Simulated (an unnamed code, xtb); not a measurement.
Process, species as SMILES: C=C(Cl)Cl + 4 [H][H] (H2) -> 2 C (CH4) + 2 Cl (HCl)
Geometries: B3LYP-D3(BJ)/def2-TZVP minima from the unnamed code. Unstable Hartree-Fock reference: C=C(Cl)Cl.

Property: energy of full hydrogenation (electronic energy difference), in kJ/mol. Valence correlation only, unless marked. No spin-orbit coupling. No relativistic terms. CBS(X,Y): correlation extrapolated as X^-3; Hartree-Fock from the larger set.

```csv
level,program,energy of full hydrogenation (kJ/mol)
GFN2-xTB,xtb,(withheld)
PBE-D4/def2-TZVPD,unnamed code + dftd4,(withheld)
BLYP-D4/def2-TZVPD,unnamed code + dftd4,-362.3
revPBE-D4/def2-TZVPD,unnamed code + dftd4,(withheld)
PBE0/def2-TZVP,unnamed code,-418.1
HSE06-D4/def2-TZVPD,unnamed code + dftd4,(withheld)
wB97X/def2-TZVPD,unnamed code,-431.1
B2GP-PLYP-D4/def2-TZVPD,unnamed code + dftd4,-402.1
PBE-QIDH/def2-TZVPD,unnamed code,-420.4
SCS-MP2/aug-cc-pV(D+d)Z,unnamed code,-420.7
"CCSD(T)/CBS(cc-pV(T+d)Z,cc-pV(Q+d)Z)",unnamed code,-407.2
```

Question: Fill in the missing entries.

Answer: 
- GFN2-xTB, energy of full hydrogenation (kJ/mol): -414.2
- PBE-D4/def2-TZVPD, energy of full hydrogenation (kJ/mol): -382.0
- revPBE-D4/def2-TZVPD, energy of full hydrogenation (kJ/mol): -360.9
- HSE06-D4/def2-TZVPD, energy of full hydrogenation (kJ/mol): -414.3
